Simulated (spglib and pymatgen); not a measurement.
```
CELL_PARAMETERS angstrom
      5.48722    -5.43243     0.00000
      5.48722     5.43243     0.00000
     -4.85591     0.00000     5.82219
ATOMIC_POSITIONS crystal
  Cs 0.80192 0.19808 0.25000
  Cs 0.19808 0.80192 0.75000
  Gd 0.22411 0.77589 0.25000
  Gd 0.77589 0.22411 0.75000
  W  0.30248 0.31362 0.28141
  W  0.69752 0.68638 0.71859
  W  0.68638 0.69752 0.21859
  W  0.31362 0.30248 0.78141
  O  0.37934 0.25132 0.06367
  O  0.62066 0.74868 0.93633
  O  0.74868 0.62066 0.43633
  O  0.25132 0.37934 0.56367
  O  0.62384 0.93410 0.37214
  O  0.37616 0.06590 0.62786
  O  0.06590 0.37616 0.12786
  O  0.93410 0.62384 0.87214
  O  0.41248 0.62794 0.46676
  O  0.58752 0.37206 0.53324
  O  0.37206 0.58752 0.03324
  O  0.62794 0.41248 0.96676
  O  0.21726 0.05354 0.19925
  O  0.78274 0.94646 0.80075
  O  0.94646 0.78274 0.30075
  O  0.05354 0.21726 0.69925
```

Task: Compute the reciprocal basis b1, b2, b3 (a_i·b_j = 2π δ_ij).

Result: rows in 1/Å:
```
 0.5725  -0.5783   0.4775
 0.5725   0.5783   0.4775
 0.0000   0.0000   1.0792
```

Zone volume 0.7146 Å⁻³.

Task: Reduce the Γ-centred 7×7×8 Monkhorst–Pack mesh by symmetry and time reversal: how many points are left?

Result: 116 of 392.

Coordinates from mp-1213254 of the Materials Project (computed, not measured). Analysis: spglib and pymatgen, 0.01 Å.
